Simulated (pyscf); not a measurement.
H₃Si–I (SMILES [SiH3]I) + HI (SMILES I) → I–SiH₂–I (SMILES I[SiH2]I) + H₂ (SMILES [H][H]) (four-centre exchange; singlet surface; H–Si, H–I broken, I–Si, H–H formed). Single points on ωB97X-D3(BJ)/def2-SVP structures (PySCF, gas phase). Energies in kJ/mol from the separated reactants.

| level | barrier | reaction energy |
|---|---|---|
| ωB97X-D3(BJ)/def2-TZVP | 157.1 | -80.8 |
| PBE/def2-TZVP | (withheld) | -61.2 |
| r²SCAN/def2-TZVP | 144.4 | -65.6 |
| PBE0-D3(BJ)/def2-TZVP | 142.1 | -65.7 |
| M06-2X/def2-TZVP | (withheld) | (withheld) |
| ωB97M-D3(BJ)/def2-TZVP | 172.0 | -55.4 |

**Question.** Complete the blanks.

**Answer.** 
- PBE/def2-TZVP, barrier: 136.3
- M06-2X/def2-TZVP, barrier: 157.9
- M06-2X/def2-TZVP, reaction energy: -70.0

The functionals in the table span 35.7 kJ/mol in this barrier, from PBE to ωB97M-D3(BJ). This is the saddle that the search found; another between the same sides may lie lower. Elements past Kr carry the def2 core potentials, without spin-orbit coupling.
